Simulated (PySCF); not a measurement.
Gas-phase reaction: 2 GaF3 + GaH3 = 3 GaH + 3 F2

Computed with PySCF and rigid-rotor harmonic-oscillator thermochemistry at 1 bar. † marks an energy on the PBE0/def2-TZVP geometry and frequencies; other levels use their own. CCSD(T) freezes the core. 6-31G* has spherical d functions here. All species are closed-shell singlets. B3LYP is the form with VWN-RPA correlation. Ga: all electrons, no relativistic terms. GaH3, GaH: computed as isolated molecules; such fragments, hydroxides, amides, oligomers or adducts are transient or little studied in the gas. CCSD(T) isn't extrapolated to the basis-set limit; its ΔH°(298 K) is 2269.7 kJ in def2-SVP and 2303.0 kJ in def2-TZVPP. The harmonic model lacks anharmonicity and excited electronic states, which grow with temperature; levels with a mode under 35 cm⁻¹ are left out.

ΔH° and ΔS° at 298 K: B3LYP/6-31G* 2104 kJ, 403 J/K; B3LYP/def2-TZVP† 2180 kJ, 401 J/K; CCSD(T)/def2-SVP† 2270 kJ, 401 J/K; HF/6-31G* 2334 kJ, 407 J/K; M06-2X/def2-TZVP† 2357 kJ, 401 J/K; PBE/def2-SVP 2138 kJ, 400 J/K.

### Question
With the heat capacities included, give log10 K (1 bar) at 500, 800, 1200, 2000, 2500 K from B3LYP/6-31G*, B3LYP/def2-TZVP†, CCSD(T)/def2-SVP†, HF/6-31G*, M06-2X/def2-TZVP†, PBE/def2-SVP.

### Answer
| T (K) | B3LYP/6-31G* | B3LYP/def2-TZVP† | CCSD(T)/def2-SVP† | HF/6-31G* | M06-2X/def2-TZVP† | PBE/def2-SVP |
|---|---|---|---|---|---|---|
| 500 | -198.7 | -206.8 | -216.2 | -222.5 | -225.2 | -202.5 |
| 800 | -116.4 | -121.5 | -127.4 | -131.2 | -133.0 | -118.9 |
| 1200 | -70.8 | -74.3 | -78.2 | -80.6 | -81.9 | -72.5 |
| 2000 | -34.6 | -36.7 | -39.0 | -40.4 | -41.3 | -35.6 |
| 2500 | -23.8 | -25.5 | -27.3 | -28.4 | -29.2 | -24.6 |
